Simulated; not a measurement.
A user runs the unnamed code on GaN (P6_3/mmc, 4 atoms in the cell) and asks whether the run is sound. The aim is a self-consistent single point with DFT, PBE, plane waves, default PAW files.

Cell that was meant: a = 3.1742 Å, b = 3.1742 Å, c = 4.4240 Å, α = 90.00°, β = 90.00°, γ = 120.00°.

Part of the input:

```yaml
  occupations:
    method: methfessel_paxton
    width: 0.0037 Ry
  max_iter: 40
  convergence:
    dr2_threshold: 1.0e-22 eV
output:
  forces: true
  eigenvalues: true
```

Log, with long lists cut:

```
   [... lines left out ...]
Symmetry: 24 space group operations
Space group: P63/mmc (ITA 194), of the structure as read, at distance tolerance 3.4e-5 Å
k-points: 95 of 1152
Initial density: superposition of atomic densities (neutral atoms: chi_scale 0, normalization atom), corrected by the library's trained network
Initial wavefunctions: pseudopotential atomic-orbital guess
Eigensolver: davidson
Functional: x = pbe(κ = 0.804, μ = 0.2195149727645171), c = pbe(β = 0.06672455060314922)
SCF iter   1: F=—  HF=-8331.761778 eV  |F-HF|=—  |Δ(HF+E_count)|=         —  Δρ=2.52e-3  dr2=1.42e-3  ethr=1.77e-3  ⟨swp⟩=5.3  Hψ=8740  notcnv=0
all-band conjugate gradients solve this SCF's bands
preconditioner: auto → Resta (q_TF=auto, 2.697 Å⁻¹)
SCF iter   2: F=—  HF=-8331.762148 eV  |F-HF|=—  |Δ(HF+E_count)|=   3.70e-4  S|Δr|=    0.00e0  Δρ=1.38e-3  dr2=4.54e-4  ethr=3.95e-6  ⟨swp⟩=2.2  Hψ=4403  notcnv=0
   [... lines left out ...]
SCF iter  15: F=—  HF=-8331.762477 eV  |F-HF|=—  |Δ(HF+E_count)|=    0.00e0  S|Δr|=    0.00e0  Δρ=2.39e-12  dr2=1.94e-21  ethr=9.19e-19 (applied; sched 1.00e-12)  ⟨swp⟩=1.0  Hψ=2090  notcnv=0
SCF iter  16: F=—  HF=-8331.762477 eV  |F-HF|=—  |Δ(HF+E_count)|=    0.00e0  S|Δr|=    0.00e0  Δρ=8.18e-13  dr2=2.35e-22  ethr=9.19e-19 (applied; sched 1.00e-12)  ⟨swp⟩=1.0  Hψ=2090  notcnv=0
SCF iter  17: F=-8331.762477 eV  HF=-8331.762477 eV  |F-HF|=0.00e0  |Δ(HF+E_count)|=    0.00e0  S|Δr|=    0.00e0  Δρ=2.58e-13  dr2=2.13e-23  ethr=1.00e-12  ⟨swp⟩=1.0  Hψ=2470  notcnv=0
SCF 1 converged in 17 iterations: F = -8331.762477 eV  dr2 = 2.13e-23
Stability not checked (fill_not_monotonic)
Free energy (F): -8331.762477 eV
Internal energy: -8331.762506 eV  (E = F + TS)
E sigma→0 (E₀):  -8331.762485 eV
Entropy (-TS):   0.000029 eV (0.007 meV/atom)
Fermi energy:    13.383496 eV
--- Forces (eV/Å), atoms counted from 1 ---
  atom   1  Ga     0.00000000     0.00000000     0.00000000
   [... zero for the other atoms too ...]
--- Stress (GPa, compression-positive) ---
      -14.684583       0.000000       0.000000
        0.000000     -14.684583       0.000000
        0.000000       0.000000      84.578210
  P = ⅓ Tr σ = 18.4030 GPa (184.030 kbar)
  The stress holds the Pulay correction. Without it, at fixed plane waves, as pw.x and ABINIT print it: P = 17.8140 GPa
```

Q: Is anything amiss in this input, and did it matter?

A: The results can be used. The input holds a threshold far tighter than needed, beside a limit on iterations, which can do harm: each further decade of the residual costs iterations, and near the noise of double precision and of the grids the loop may never get there. Here it did none. The run converged in 17 iterations, and against the sound input the free energy stays essentially unchanged (within 1 meV/atom) and the pressure stays at 18.40 GPa. It cost iterations: the sound input took 7.

The sound input it was made from differs as follows (other fixes are possible):
```diff
-  max_iter: 40
-  convergence:
-    dr2_threshold: 1.0e-22 eV
```

With that input, the run converged in 7 iterations: free energy E − TS (on the zero of these files) -8331.7625 eV; pressure 18.40 GPa (DFT, PBE, plane waves, default PAW files).

On the sound input: the starting cell was generated: these elements placed on a structure prototype, without a prior relaxation; it need not be a known phase or ordering of this composition. Its lattice was rescaled by a random factor within 2.5 % of one. With a pressure of about 18 GPa the cell is away from its equilibrium volume at this level. The unnamed code's pressure includes its estimate of the finite-basis (Pulay) stress. Without the estimate this run gives 17.81 GPa. A gap is left out here, as mesh or smearing make it unsure.

Keys are those of the unnamed code.
